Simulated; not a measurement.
Conformers of C4H10O (SMILES CCCCO), B3LYP-D3(BJ)/def2-TZVP minima from an xTB search, which can miss the lowest.
Conformer 1 (charge 0, multiplicity 1):
```xyz
15

C     -2.09228     0.22298    -0.15273
C     -0.71484     0.12824     0.49637
C      0.35925    -0.38279    -0.46041
C      1.75202    -0.43698     0.15232
O      2.23649     0.83977     0.56325
H     -2.42456    -0.75082    -0.52139
H     -2.07969     0.90940    -1.00314
H     -2.84185     0.58435     0.55355
H     -0.76172    -0.53740     1.36452
H     -0.41452     1.10609     0.87915
H      0.38759     0.25118    -1.35602
H      0.09753    -1.38772    -0.81081
H      2.45320    -0.90552    -0.54915
H      1.74094    -1.04454     1.05957
H      2.30245     1.40376    -0.21509
```
Conformer 2 (charge 0, multiplicity 1):
```xyz
15

C     -2.15117     0.13699    -0.19719
C     -0.79107    -0.55053    -0.27659
C      0.35679     0.34603     0.18299
C      1.71357    -0.33653     0.09431
O      2.78097     0.47304     0.57746
H     -2.95314    -0.52571    -0.52707
H     -2.17703     1.03017    -0.82599
H     -2.37449     0.44749     0.82612
H     -0.80459    -1.45850     0.33479
H     -0.60700    -0.87869    -1.30474
H      0.37261     1.25671    -0.42874
H      0.19224     0.66644     1.21601
H      1.72524    -1.23269     0.71762
H      1.90627    -0.65560    -0.93875
H      2.81079     1.28137     0.05434
```

Frozen-core correlation. MP2 and its Hartree–Fock in cc-pVTZ are density fitted.

Run with an electronic-structure code. Values without a source in brackets are computed.

The energy of conformer 2 above conformer 1 is E(conformer 2) − E(conformer 1). Total energies (hartree):

```csv
level,conformer 2,conformer 1
HF/cc-pVDZ,-232.1669139,-232.1672808
MP2/cc-pVDZ,-232.9341064,-232.9350477
HF/cc-pVTZ,-232.2374780,-232.2373066
MP2/cc-pVTZ,-233.1875355,-233.1879371
CCSD(T)/cc-pVDZ,-233.0199547,-233.0208484
```

### Question
Work out the energy of conformer 2 above conformer 1 at the basis-set limit: extrapolate the MP2 correlation part as X⁻³, take Hartree–Fock from the larger set, and add the CCSD(T) − MP2 difference of cc-pVDZ.

### Answer

1. Differences (1 hartree = 627.509 kcal/mol): HF/cc-pVDZ 0.230; MP2/cc-pVDZ 0.591; HF/cc-pVTZ -0.108; MP2/cc-pVTZ 0.252; CCSD(T)/cc-pVDZ 0.561.
2. Correlation parts, MP2 less HF: 0.360 in cc-pVDZ (X = 2), 0.360 in cc-pVTZ (X = 3).
3. Limit (3³·(0.360) − 2³·(0.360))/(3³ − 2³) = 0.359; with HF/cc-pVTZ it gives 0.252.
4. CCSD(T) less MP2 in cc-pVDZ: -0.030.
Result: 0.22 kcal/mol, against 0.59 at MP2/cc-pVDZ. It is an estimate of this method's limit, not of the exact value.
